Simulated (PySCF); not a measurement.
Gas-phase reaction: C3H4 (propyne) + 3 H = C3H7 (n-propyl)

Method: PySCF energies plus ideal-gas RRHO corrections (1 bar). The comparison is the NASA 1993 polynomial table, which mixes measured and estimated data. † marks an energy on the PBE0/def2-TZVP geometry and frequencies; other levels use their own. CCSD(T) freezes the core. 6-31G* has spherical d functions here. Open shells (unrestricted): H (multiplicity 2), C3H7 (n-propyl) (multiplicity 2); the rest are closed-shell singlets. B3LYP is the form with VWN-RPA correlation. No R ln 2 is added for the mirror-image form of C3H7 (n-propyl). CCSD(T) isn't extrapolated to the basis-set limit. The harmonic model lacks anharmonicity and excited electronic states, which grow with temperature; levels with a mode under 35 cm⁻¹ are left out. Internal rotation in C3H7 (n-propyl) is treated as a harmonic vibration of one conformer, which makes the entropy rough. The table's entry may be an old estimate for C3H7 (n-propyl) (not checked at source).

ΔH° and ΔS° at 298 K: table -738 kJ, -303 J/K; B3LYP/6-31G* -764 kJ, -305 J/K; BLYP/def2-TZVP† -711 kJ, -303 J/K; CCSD(T)/def2-SVP† -720 kJ, -303 J/K; HF/6-31G* -642 kJ, -305 J/K.

Q: With the heat capacities included, give log10 K at 1000, 1200, 1400, 1600, 1800 K for each.

A: 
```csv
T (K),table,B3LYP/6-31G*,BLYP/def2-TZVP†,CCSD(T)/def2-SVP†,HF/6-31G*
1000,21.6,23.0,20.3,20.9,16.6
1200,15.0,16.1,14.0,14.4,10.8
1400,10.2,11.2,9.4,9.8,6.7
1600,6.7,7.5,6.0,6.3,3.6
1800,3.9,4.7,3.3,3.6,1.1
```
Ten kJ in ΔG° is worth 0.52 decades in K at 1000 K and 0.29 at 1800 K. Holding ΔH° and ΔS° at their 298 K values would give 5.6 (table), 6.2 (B3LYP/6-31G*), 4.8 (BLYP/def2-TZVP†) at 1800 K.
